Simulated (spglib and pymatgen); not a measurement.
# ZrAl₅Cu₇ in Imm2

Space group Imm2 (No. 44); a = 4.870 Å, b = 8.462 Å, c = 8.518 Å, α = 90.00°, β = 90.00°, γ = 90.00°

| atom | site | symmetry | x | y | z |
|---|---|---|---|---|---|
| Zr | 2b | mm2 | 0.5000 | 0.0000 | 0.4957 |
| Al | 2b | mm2 | 0.5000 | 0.0000 | 0.1569 |
| Al | 2b | mm2 | 0.0000 | 0.5000 | 0.3477 |
| Al | 4d | m.. | 0.0000 | 0.1565 | 0.0053 |
| Al | 2a | mm2 | 0.0000 | 0.0000 | 0.6953 |
| Cu | 8e | 1 | 0.2506 | 0.2519 | 0.2517 |
| Cu | 2a | mm2 | 0.0000 | 0.0000 | 0.2881 |
| Cu | 4d | m.. | 0.0000 | 0.2236 | 0.4982 |

Question: Do the factor-group analysis of the Γ-point phonons.

Answer: Point group mm2, 13 atoms in the primitive cell, 39 modes. Γ = 12A1 + 5A2 + 10B1 + 12B2. Acoustic: A1 + B1 + B2. IR active: 11A1 + 9B1 + 11B2. Raman active: 11A1 + 5A2 + 9B1 + 11B2. Silent: none. (Labels as in phonopy's character tables, standard setting.)

The structure is the DFT-relaxed one (GGA, GGA+U or r2SCAN) of Materials Project entry mp-1215338. By spglib and pymatgen, symprec 0.01 Å.
